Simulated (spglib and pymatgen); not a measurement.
Space group Cccm (No. 66); a = 6.2230 Å, b = 10.9075 Å, c = 10.9408 Å, α = β = γ = 90.00°

```
atom  site  symmetry       x       y       z
----  ----  --------  ------  ------  ------
Eu      4b       222  0.0000  0.5000  0.2500
Al      8l       ..m  0.0010  0.2405  0.0000
Se      8l       ..m  0.2348  0.5834  0.0000
Se      8k       ..2  0.2500  0.2500  0.1670
```

In the conventional cell, repeated periodically, the Eu atom at (0.0000, 0.5000, 0.2500) of the first cell is replaced by Sc; no atom relaxes.

Task: Give the symmetry of the changed crystal and its independent sites.

Result: Orthorhombic, point group 222 (order 4, from 8), Pearson symbol oP28. Geometry alone; nothing is said of energy. Sites in one of the equivalent settings:

Space group P222 (No. 16); a = 6.2230 Å, b = 10.9075 Å, c = 10.9408 Å, α = 90.00°, β = 90.00°, γ = 90.00°

```csv
atom,site,symmetry,x,y,z
Eu,1b,222,0.5000,0.0000,0.0000
Eu,1f,222,0.5000,0.0000,0.5000
Al,4u,1,0.0010,0.2405,0.7500
Al,4u,1,0.5010,0.2595,0.2500
Se,4u,1,0.2348,0.4166,0.2500
Se,4u,1,0.2652,0.0834,0.2500
Se,4u,1,0.2500,0.2500,0.9170
Se,4u,1,0.2500,0.2500,0.5830
Sc,1c,222,0.0000,0.5000,0.0000
Eu,1g,222,0.0000,0.5000,0.5000
```

Coordinates from mp-1103552 of the Materials Project (computed, not measured). By spglib and pymatgen, symprec 0.01 Å.
